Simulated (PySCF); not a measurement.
Gas-phase reaction: 2 ZrCl₃OH + 2 OH → 2 ZrCl₂(OH)₂ + Cl₂

Energies from PySCF (xtb for GFN2), thermal terms from the rigid-rotor harmonic-oscillator model, ideal gas at 1 bar. † marks an energy on the PBE0/def2-TZVP geometry and frequencies; other levels use their own. MP2 freezes the core. Open shells (unrestricted): OH (multiplicity 2); the rest are closed-shell singlets. GFN2 has no spin-polarisation term. Spin-orbit splitting is ignored; it lowers the true energy and changes the entropy of OH. B3LYP is the form with VWN-RPA correlation. Zr: scalar-relativistic def2 core potential, no spin-orbit coupling. ZrCl₃OH, ZrCl₂(OH)₂: computed as isolated molecules; such fragments, hydroxides, amides, oligomers or adducts are transient or little studied in the gas. MP2 isn't extrapolated to the basis-set limit.

```
level               ΔH°(298 K), kJ
------------------  --------------
B3LYP/def2-TZVP†              -315
GFN2-xTB                      -538
M06-2X/def2-TZVP†             -332
MP2/def2-TZVPP†               -348
PBE/def2-SVP                  -357
PBE/def2-TZVP†                   …
PBE0/def2-QZVP†                  …
LDA/def2-TZVP†                   …
ωB97X-V/def2-TZVP†               …
```

Problem. Fill in the missing entries.

Solution. 
- PBE/def2-TZVP†, ΔH°(298 K), kJ: -352
- PBE0/def2-QZVP†, ΔH°(298 K), kJ: -314
- LDA/def2-TZVP†, ΔH°(298 K), kJ: -469
- ωB97X-V/def2-TZVP†, ΔH°(298 K), kJ: -327
